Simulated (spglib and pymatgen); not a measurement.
Simulated powder pattern, Cu Kα1, λ = 1.54056 Å (kinematic, ideal powder, no thermal factors, no anomalous dispersion; the 14 strongest lines at most, above 1 %, up to 2θ = 90°):

| 2θ (°) | I/Imax (%) |
|---|---|
| 21.04 | 21 |
| 29.92 | 100 |
| 36.86 | 28 |
| 42.83 | 36 |
| 48.18 | 11 |
| 53.12 | 39 |
| 62.17 | 22 |
| 66.41 | 6.0 |
| 70.52 | 17 |
| 74.52 | 9.2 |
| 78.45 | 7.0 |
| 82.32 | 2.9 |
| 86.16 | 20 |

Question: Pick the candidate that matches the pattern.
A) BaScO3, Pm-3m (No. 221), a = b = c = 4.2197 Å, α = β = γ = 90.00°
B) ScHO2, Cmc2₁ (No. 36), a = 3.2571 Å, b = 12.9071 Å, c = 4.0363 Å, α = β = γ = 90.00°
C) ScGaO3, P6₃/mmc (No. 194), a = b = 3.2967 Å, c = 11.7651 Å, α = β = 90.00°, γ = 120.00°
D) Ba2MnO4, I4/mmm (No. 139), a = b = 4.0592 Å, c = 13.3012 Å, α = β = γ = 90.00°

Answer: A, BaScO3, Pm-3m (No. 221), a = b = c = 4.2197 Å, α = β = γ = 90.00°

Other candidates: ScHO2, DFT-relaxed, Materials Project mp-625150; ScGaO3, DFT-relaxed, Materials Project mp-754165; Ba2MnO4, DFT-relaxed, Materials Project mp-753330.

Coordinates from mp-1183289 of the Materials Project (computed, not measured). Worked out with spglib and pymatgen to 0.01 Å.
